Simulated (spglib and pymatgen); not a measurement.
Sm2Sn2O7: a form to analyse

```cif
data_O56Sm16Sn16
_chemical_formula_sum 'Sm16 Sn16 O56'
_space_group_name_H-M_alt 'Fd-3m :1'
_space_group_IT_number 227
_space_group_name_Hall 'F 4d 2 3 -1d'
_cell_length_a 10.53460
_cell_length_b 10.53460
_cell_length_c 10.53460
_cell_angle_alpha 90.000
_cell_angle_beta 90.000
_cell_angle_gamma 90.000
loop_
_atom_site_label
_atom_site_type_symbol
_atom_site_symmetry_multiplicity
_atom_site_Wyckoff_symbol
_atom_site_fract_x
_atom_site_fract_y
_atom_site_fract_z
_atom_site_occupancy
Sm1 Sm 16 d 0.62500 0.62500 0.62500 1
Sn1 Sn 16 c 0.12500 0.12500 0.12500 1
O1 O 8 b 0.50000 0.50000 0.50000 1
O2 O 48 f 0.00000 0.00000 0.20966 1
```

**Question.** Treat the ions as point charges Sm +3, Sn +4, O -2: what are the Madelung potentials and the lattice sum per formula unit?

**Answer.** Ewald energy -422.19 eV per Sm2Sn2O7 (-40735 kJ/mol). Potentials: Sm (16d) -30.60 V, Sn (16c) -42.62 V, O (8b) 21.58 V, O (48f) 23.06 V (zero of potential: the cell average). This is the point-charge term alone, without repulsion, polarisation or covalency.

Coordinates from mp-2883 of the Materials Project (computed, not measured). (spglib and pymatgen; tolerance 0.01 Å.)
